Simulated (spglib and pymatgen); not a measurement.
Space group P-1 (No. 2); a = 5.3682 Å, b = 5.4125 Å, c = 15.6776 Å, α = 90.29°, β = 90.48°, γ = 90.14°

| atom | site | symmetry | x | y | z |
|---|---|---|---|---|---|
| Sr | 2i | 1 | 0.0023 | 0.0030 | 0.2212 |
| Sr | 2i | 1 | 0.5021 | 0.5012 | 0.2208 |
| Y | 1a | -1 | 0.0000 | 0.0000 | 0.0000 |
| Y | 1e | -1 | 0.5000 | 0.5000 | 0.0000 |
| Cu | 2i | 1 | 0.0004 | 0.5008 | 0.1040 |
| Cu | 2i | 1 | 0.5004 | 0.0001 | 0.1036 |
| Cu | 1h | -1 | 0.5000 | 0.5000 | 0.5000 |
| Cu | 1b | -1 | 0.0000 | 0.0000 | 0.5000 |
| Pb | 2i | 1 | 0.4950 | 0.0121 | 0.3895 |
| Pb | 2i | 1 | 0.0048 | 0.4970 | 0.6108 |
| O | 2i | 1 | 0.0046 | 0.5102 | 0.2498 |
| O | 2i | 1 | 0.2507 | 0.2507 | 0.0930 |
| O | 2i | 1 | 0.2495 | 0.2492 | 0.9079 |
| O | 2i | 1 | 0.4982 | 0.0064 | 0.7496 |
| O | 2i | 1 | 0.5469 | 0.4456 | 0.3842 |
| O | 2i | 1 | 0.7502 | 0.2501 | 0.0928 |
| O | 2i | 1 | 0.0313 | 0.0714 | 0.3848 |
| O | 2i | 1 | 0.2503 | 0.7501 | 0.0914 |

### Question
Generate every atomic position in the conventional cell.

### Answer
32 atoms, in fractional coordinates:

| atom | x | y | z |
|---|---|---|---|
| Sr | 0.0023 | 0.0030 | 0.2212 |
| Sr | 0.9977 | 0.9970 | 0.7788 |
| Sr | 0.4979 | 0.4988 | 0.7792 |
| Sr | 0.5021 | 0.5012 | 0.2208 |
| Y | 0.0000 | 0.0000 | 0.0000 |
| Y | 0.5000 | 0.5000 | 0.0000 |
| Cu | 0.0004 | 0.5008 | 0.1040 |
| Cu | 0.9996 | 0.4992 | 0.8960 |
| Cu | 0.4996 | 0.9999 | 0.8964 |
| Cu | 0.5004 | 0.0001 | 0.1036 |
| Cu | 0.5000 | 0.5000 | 0.5000 |
| Cu | 0.0000 | 0.0000 | 0.5000 |
| Pb | 0.4950 | 0.0121 | 0.3895 |
| Pb | 0.5050 | 0.9879 | 0.6105 |
| Pb | 0.0048 | 0.4970 | 0.6108 |
| Pb | 0.9952 | 0.5030 | 0.3892 |
| O | 0.0046 | 0.5102 | 0.2498 |
| O | 0.9954 | 0.4898 | 0.7502 |
| O | 0.2507 | 0.2507 | 0.0930 |
| O | 0.7493 | 0.7493 | 0.9070 |
| O | 0.2495 | 0.2492 | 0.9079 |
| O | 0.7505 | 0.7508 | 0.0921 |
| O | 0.4982 | 0.0064 | 0.7496 |
| O | 0.5018 | 0.9936 | 0.2504 |
| O | 0.4531 | 0.5544 | 0.6158 |
| O | 0.5469 | 0.4456 | 0.3842 |
| O | 0.2498 | 0.7500 | 0.9072 |
| O | 0.7502 | 0.2500 | 0.0928 |
| O | 0.0313 | 0.0714 | 0.3848 |
| O | 0.9687 | 0.9286 | 0.6152 |
| O | 0.2503 | 0.7501 | 0.0914 |
| O | 0.7497 | 0.2499 | 0.9086 |

Coordinates from mp-554200 of the Materials Project (computed, not measured). Analysis: spglib and pymatgen, 0.01 Å.
